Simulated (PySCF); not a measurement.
Gas-phase reaction: 2 GeH₂Cl₂ + 2 GeCl₃ = 4 GeHCl + 3 Cl₂

Method: PySCF energies plus ideal-gas RRHO corrections (1 bar). † marks an energy on the PBE0/def2-TZVP geometry and frequencies; other levels use their own. MP2 freezes the core. Open shells (unrestricted): GeCl₃ (multiplicity 2); the rest are closed-shell singlets. B3LYP is the form with VWN-RPA correlation. Ge: all electrons, no relativistic terms. GeCl₃, GeHCl: computed as isolated molecules; such fragments, hydroxides, amides, oligomers or adducts are transient or little studied in the gas. MP2 isn't extrapolated to the basis-set limit; its ΔH°(298 K) is 1288.6 kJ in def2-SVP and 1259.5 kJ in def2-TZVPP. The harmonic model lacks anharmonicity and excited electronic states, which grow with temperature; levels with a mode under 35 cm⁻¹ are left out.

ΔH° and ΔS° at 298 K: B3LYP/def2-TZVP† 1036 kJ, 452 J/K; BLYP/def2-TZVP† 956 kJ, 452 J/K; HF/def2-TZVP† 1209 kJ, 452 J/K; MP2/def2-SVP† 1289 kJ, 452 J/K; MP2/def2-TZVPP† 1259 kJ, 452 J/K; PBE/def2-SVP 1132 kJ, 448 J/K.

Question: With the heat capacities included, give log10 K (1 bar) at 500, 1200, 1400, 1600, 2500 K from B3LYP/def2-TZVP†, BLYP/def2-TZVP†, HF/def2-TZVP†, MP2/def2-SVP†, MP2/def2-TZVPP†, PBE/def2-SVP.

Answer: 
| T (K) | B3LYP/def2-TZVP† | BLYP/def2-TZVP† | HF/def2-TZVP† | MP2/def2-SVP† | MP2/def2-TZVPP† | PBE/def2-SVP |
|---|---|---|---|---|---|---|
| 500 | -84.7 | -76.4 | -102.8 | -111.1 | -108.1 | -95.0 |
| 1200 | -22.3 | -18.8 | -29.8 | -33.3 | -32.0 | -26.7 |
| 1400 | -16.0 | -13.0 | -22.5 | -25.4 | -24.3 | -19.8 |
| 1600 | -11.3 | -8.7 | -17.0 | -19.6 | -18.6 | -14.7 |
| 2500 | 0.2 | 1.9 | -3.4 | -5.0 | -4.4 | -2.0 |
